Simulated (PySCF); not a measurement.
Gas-phase reaction: 3 I2 + 3 BF → 2 BI3 + BF3

Computed with PySCF (xtb for GFN2) and rigid-rotor harmonic-oscillator thermochemistry at 1 bar. † marks an energy on the PBE0/def2-TZVP geometry and frequencies; other levels use their own. MP2 and CCSD(T) freeze the core. All species are closed-shell singlets. I: scalar-relativistic def2 core potential, no spin-orbit coupling. MP2 isn't extrapolated to the basis-set limit. CCSD(T) isn't extrapolated to the basis-set limit.

| level | ΔH°(298 K), kJ |
|---|---|
| CCSD(T)/def2-TZVPP† | ___ |
| GFN2-xTB | -1103 |
| HF/def2-TZVP† | -843 |
| M06-2X/def2-TZVP† | -982 |
| MP2/def2-SVP† | ___ |
| PBE/def2-TZVP† | -1012 |
| PBE0/def2-QZVP† | ___ |
| PBE0/def2-TZVP | -1031 |
| LDA/def2-TZVP† | -1161 |
| ωB97M-V/def2-TZVP† | ___ |
| ωB97X-V/def2-TZVP† | -989 |

Question: What belongs in the gaps?

Answer: 
- CCSD(T)/def2-TZVPP†, ΔH°(298 K), kJ: -996
- MP2/def2-SVP†, ΔH°(298 K), kJ: -1127
- PBE0/def2-QZVP†, ΔH°(298 K), kJ: -1016
- ωB97M-V/def2-TZVP†, ΔH°(298 K), kJ: -957
